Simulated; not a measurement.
# 1T-ZnBrI bilayer (like faces together) in a perpendicular field, part 2 of 2

Wanted: the out-of-plane response of the 1T-ZnBrI bilayer (like faces together). A positive field points along +c.

Plane-wave DFT, r2SCAN-D4, built-in PAW.

So far. Step 7 (Atoms held, field -0.3 V/Å): The dipole is -0.213 e·Å, and the gap 1.979 eV.

**8. Response, atoms held**

This step: plane-wave DFT, r2SCAN-D4, built-in PAW; response to a field along the normal, atoms held.

The dipoles give the slope, and the difference of two potentials shows where the field is screened.

This step gave:

| Quantity | Value |
| --- | --- |
| equivalent conductor thickness p/(ε₀AE) | 9.695 Å |
| distance between the outer atoms | 9.434 Å |

Dipole of the cell against applied field:

```
applied field (V/Å)  dipole of the cell (e·Å)
             -0.300                    -0.213
             -0.100                   -0.0708
              0.000                    1.7e-4
              0.100                    0.0712
              0.500                     0.356
```

Local field over the applied field, running mean. From the potentials at -0.1 and 0.1 V/Å; running mean over 2.5 Å. The local field over applied field by z:

```
z (Å)  local field over applied field
  4.5                           0.999
  5.0                           0.996
  5.5                           0.987
  6.0                           0.960
  6.5                           0.894
  7.0                           0.772
  7.5                           0.608
  8.0                           0.429
  8.5                           0.263
  9.0                           0.154
  9.5                           0.124
 10.0                           0.132
 10.5                           0.144
 11.0                           0.161
 11.5                           0.184
 12.0                           0.231
 12.5                           0.321
 13.0                           0.426
 13.5                           0.487
 14.0                           0.483
 14.5                           0.414
 15.0                           0.307
 15.5                           0.222
 16.0                           0.180
 16.5                           0.158
 17.0                           0.142
 17.5                           0.131
 18.0                           0.125
 18.5                           0.164
 19.0                           0.283
 19.5                           0.452
 20.0                           0.631
 20.5                           0.791
 21.0                           0.906
 21.5                           0.965
 22.0                           0.989
 22.5                           0.997
 23.0                           0.999
```

Electrons, planar mean, per unit field. The induced electron density by z:

z (Å), induced electron density (e/Å³ per V/Å) and a bar from the least value:
```
      4.5    0.00000 ###############
      5.0    0.00002 ###############
      5.5    0.00005 ###############
      6.0    0.00018 ################
      6.5    0.00055 ##################
      7.0    0.00143 #####################
      7.5    0.00290 ############################
      8.0    0.00337 ##############################
      8.5    0.00136 #####################
      9.0    0.00086 ###################
      9.5   -0.00021 ##############
     10.0   -0.00168 ########
     10.5   -0.00048 #############
     11.0    0.00105 ####################
     11.5    0.00068 ##################
     12.0   -0.00081 ############
     12.5   -0.00177 #######
     13.0   -0.00298 ##
     13.5   -0.00120 ##########
     14.0    0.00154 ######################
     14.5    0.00299 ############################
     15.0    0.00157 ######################
     15.5    0.00069 ##################
     16.0   -0.00093 ###########
     16.5   -0.00086 ###########
     17.0    0.00072 ##################
     17.5    0.00159 ######################
     18.0    0.00014 ################
     18.5   -0.00108 ##########
     19.0   -0.00154 ########
     19.5   -0.00345 
     20.0   -0.00270 ###
     20.5   -0.00128 ##########
     21.0   -0.00048 #############
     21.5   -0.00015 ###############
     22.0   -0.00005 ###############
     22.5   -0.00001 ###############
     23.0    0.00000 ###############
```

The smaller of the gaps on the path and on the k-mesh, counted as 0 under 0.03 eV. Gap against applied field:

```
applied field (V/Å)  gap (eV)
             -0.300      1.98
             -0.100      2.37
              0.000      2.54
              0.100      2.40
              0.500      1.60
```

By hand: between -0.1 and 0.1 V/Å the dipole changes by 0.1420 e·Å, a slope of 0.7102 e·Å²/V. A perfect conductor of thickness t has p = ε₀AEt, so t = 180.95 × 0.7102 / 13.255 = 9.70 Å (e/ε₀ = 180.95 V·Å, A in Å²).

The induced dipole is that of a conductor 9.70 Å thick.

**9. Field on, atoms free, field 0.1 V/Å**

This step: plane-wave DFT, r2SCAN-D4, built-in PAW.

Now the atoms may follow the field. A weak field makes forces of meV/Å to tens of meV/Å, so the force tolerance is set well below the usual one.

Contents of input.yaml:

```yaml
crystal:
  lattice:
    - [3.9122342188, 0.0, 0.0]
    - [-1.9561171094, 3.388094219, 0.0]
    - [0.0, 0.0, 27.4340797263]
  atoms:
    - { symbol: I, position: [0.6666666667, 0.3333333333, 0.3280591181] }
    - { symbol: Zn, position: [0.0, 0.0, 0.3883163462] }
    - { symbol: Br, position: [0.3333333333, 0.6666666667, 0.4402633081] }
    - { symbol: I, position: [0.0, 0.0, 0.6719408819] }
    - { symbol: Zn, position: [0.3333333333, 0.6666666667, 0.6116865815] }
    - { symbol: Br, position: [0.6666666667, 0.3333333333, 0.5597373119] }
kpoints:
  mp_grid: { grid: [12, 12, 1] }
hamiltonian:
  xc: r2scan
  dispersion: d4
scf:
  occupations: { method: fermi_dirac, width: 0.02585 }
  convergence: { dr2_threshold: 1.0e-10 }
efield:
  axis: 3
  dipole_correction: true
  ramp_position: 0.9668
  ramp_width: 0.0663
  amplitude: 0.1
relax:
  f_tol: 0.001
  max_steps: 60
output:
  write_potential: true
  write_density: true
  volumetric_format: npy
```

The run is started by

```bash
> dft run input.yaml --threads 4 --pin off --max-ram 12288MiB --backend cpu --events-out ev --progress --plain --runs-dir out
```

The job ended after 87 s (4 threads of Intel Xeon Platinum 8375C at 2.90GHz (Ice Lake), shared host; peak memory 1.6 GiB).

No atom moved by 0.005 Å in the relaxation.

Numbers from this step:

* gap on the k-mesh: 2.450 eV
* dipole along the normal: 0.07618 e·Å

The relaxation took 4 steps and lowered the energy by 2.5e-4 eV; the largest force on the free atoms ends at 4.3e-5 eV/Å.

The dipole is 0.0762 e·Å, and the gap on the mesh 2.450 eV.

**10. Relaxing in the field, field -0.1 V/Å**

The opposite sign, again from the field-free geometry; the difference of the two cancels what relaxes without a field.

Changes to input.yaml since step 9:

```diff
@@ -25,3 +25,3 @@
   ramp_width: 0.0663
-  amplitude: 0.1
+  amplitude: -0.1
 relax:
```

Run time: 84 s. Hardware: 4 threads; peak memory 1.6 GiB.

Hardly anything moved in the relaxation; the energy changed by under 0.2 meV an atom.

Numbers from this step:

- gap on the k-mesh: 2.430 eV
- dipole along the normal: -0.07586 e·Å

The relaxation took 4 steps and lowered the energy by 2.5e-4 eV; the largest force on the free atoms ends at 2.2e-4 eV/Å.

The dipole is -0.0759 e·Å, and the gap on the mesh 2.430 eV.

**11. Response, atoms relaxed**

This step: plane-wave DFT, r2SCAN-D4, built-in PAW; response to a field along the normal, atoms relaxed.

The same analysis on the two relaxed runs holds the ionic part too; their mesh is coarser, so small differences from the held value can come from that.

Numbers from this step:

```yaml
equivalent_conductor_thickness_p_eps_0ae: 10.38 Å
distance_between_the_outer_atoms: 9.435 Å
```

Table of dipole of the cell by applied field:

```
applied field (V/Å)  dipole of the cell (e·Å)
            -0.1000                   -0.0759
             0.1000                    0.0762
```

Local field over the applied field, running mean. From the potentials at -0.1 and 0.1 V/Å; running mean over 2.5 Å. The local field over applied field by z:

z (Å), local field over applied field and a bar from the least value:
```
      4.5      0.999 ##############################
      5.0      0.996 ##############################
      5.5      0.986 ##############################
      6.0      0.956 #############################
      6.5      0.875 ###########################
      7.0      0.738 ########################
      7.5      0.637 #####################
      8.0      0.458 #################
      8.5      0.423 ################
      9.0      0.301 #############
      9.5      0.037 #######
     10.0     -0.260 
     10.5     -0.182 ##
     11.0     -0.104 ####
     11.5      0.037 #######
     12.0      0.234 ############
     12.5      0.543 ###################
     13.0      0.549 ###################
     13.5      0.289 #############
     14.0      0.347 ##############
     14.5      0.610 #####################
     15.0      0.504 ##################
     15.5      0.205 ###########
     16.0      0.081 ########
     16.5     -0.088 ####
     17.0     -0.228 #
     17.5     -0.224 #
     18.0      0.106 #########
     18.5      0.328 ##############
     19.0      0.418 ################
     19.5      0.472 #################
     20.0      0.656 ######################
     20.5      0.726 #######################
     21.0      0.880 ###########################
     21.5      0.960 #############################
     22.0      0.988 ##############################
     22.5      0.996 ##############################
     23.0      0.999 ##############################
```

The induced electron density oscillates, so the rows of the table below give means over windows of 1 Å about each position, cut where the curve ends. Its maxima inside the range that stand out by 2 % of the span (Å: e/Å³ per V/Å): 8.6: 0.0281, 9.8: -0.0151, 10.9: 0.121, 14.6: 0.0127, 17.0: 0.105, 18.0: 0.0426. Its minima: 9.4: -0.0293, 10.4: -0.124, 12.8: -0.00990, 16.5: -0.103, 17.7: 0.0169, 18.8: -0.0423.

Electrons, planar mean, per unit field. Table of induced electron density by z; means over each step:

```
z (Å)  induced electron density (e/Å³ per V/Å)
    5                                   2.1e-5
    6                                   2.3e-4
    7                                  0.00190
    8                                  0.00863
    9                                  -2.8e-4
   10                                  -0.0467
   11                                   0.0430
   12                                  0.00245
   13                                 -0.00683
   14                                  0.00431
   15                                  0.00552
   16                                  -0.0288
   17                                   0.0209
   18                                   0.0240
   19                                  -0.0230
   20                                 -0.00460
   21                                  -6.6e-4
   22                                  -6.3e-5
   23                                  -5.6e-6
```

The induced dipole is that of a conductor 10.38 Å thick.

**12. A changed input**

This step: plane-wave DFT, r2SCAN-D4, built-in PAW.

An input spoilt on purpose, to show how the run answers: it repeats the earlier run at 0.1 V/Å with scf.max_iter to 1.

Changes to input.yaml since step 10:

```diff
@@ -13,3 +13,6 @@
 kpoints:
-  mp_grid: { grid: [12, 12, 1] }
+  mp_grid: { grid: [18, 18, 1] }
+  band_path:
+    path: [[0, 0, 0], [0.5, 0, 0], [0.33333333, 0.33333333, 0], [0, 0, 0]]
+    npoints: 16
 hamiltonian:
@@ -20,2 +23,3 @@
   convergence: { dr2_threshold: 1.0e-10 }
+  max_iter: 1
 efield:
@@ -25,6 +29,3 @@
   ramp_width: 0.0663
-  amplitude: -0.1
-relax:
-  f_tol: 0.001
-  max_steps: 60
+  amplitude: 0.1
 output:
```

It took 16 s on 4 threads; peak memory 1.6 GiB.

The run stopped without converging, so none of its numbers is a property of the system.

The program's message: “Error: did not converge after 1 iterations: dr2 = 1.40e-1 (threshold 1.00e-10), under the density mixer `msr1`, which `scf.mixing.algorithm: auto` chose by the deck's other keys (type `scf.mixing.algo …”

The fault put into the input: too few SCF iterations.

**13. A changed input**

Another changed input: it repeats the earlier run at 0.1 V/Å with scf.mixing.preconditioner to ldos and basis.ecutwfc to 25.7 Ry.

Changes to input.yaml since step 12:

```diff
@@ -23,3 +23,3 @@
   convergence: { dr2_threshold: 1.0e-10 }
-  max_iter: 1
+  mixing: { preconditioner: ldos }
 efield:
@@ -34 +34,3 @@
   volumetric_format: npy
+basis:
+  ecutwfc: "25.7 Ry"
```

Wall time 41 s (4 threads); peak memory 1.2 GiB.

```
                               quantity  this run  earlier run  difference
          dipole along the normal (e·Å)   0.07120      0.07119      7.7e-6
                gap along the path (eV)     2.394        2.396     -0.0016
smallest direct gap along the path (eV)     2.917        2.918     -0.0011
                 gap on the k-mesh (eV)     2.394        2.396     -0.0016
```

Nothing in the table moves by 0.01 in its unit (for the dipole 0.5 % and 5e-5 e·Å).

The change did no harm here.

**14. Outcome**

```json
{
 "gap without field": "2.54 eV",
 "ionisation energy, upper face": "6.15 eV",
 "electron affinity, upper face": "3.61 eV",
 "equivalent conductor thickness, atoms held": "9.70 Å",
 "equivalent conductor thickness, atoms relaxed": "10.4 Å"
}
```

**Reading.** The induced dipole equals that of a perfect conductor 9.70 Å thick, while the outer atoms lie 9.43 Å apart; an out-of-plane ε follows only once a thickness t is chosen, by 1 − 1/ε = 9.70 Å / t. The gap goes from 2.54 eV to 1.60 eV at 0.5 V/Å. In a field the lowest empty level of a wide-gap layer can be a state in the vacuum, whose place depends on the cell. Letting the atoms follow the field adds 0.68 Å to the equivalent conductor thickness: the ionic part of the response. With the field reversed the gap is 1.98 eV at -0.3 V/Å. Semilocal functionals give gaps that are too small, and excitons are not included. Spin-orbit coupling is left out, which matters for the bands of elements this heavy.

[Logs are printed without paths, hosts, clocks, repeated set-up lines and the standing remarks that a program may print on its own settings, such as how far it seeks lower states.]

[Hosts, paths, dates, database ids (printed as entryN), source tags and the programs' standing remarks are cut or masked in the printed files.]

[Maps of the electrostatic potential energy from the program leave out the sawtooth potential of an applied field or a dipole correction, so their vacuum need not be flat; planar profiles and work functions include it.]
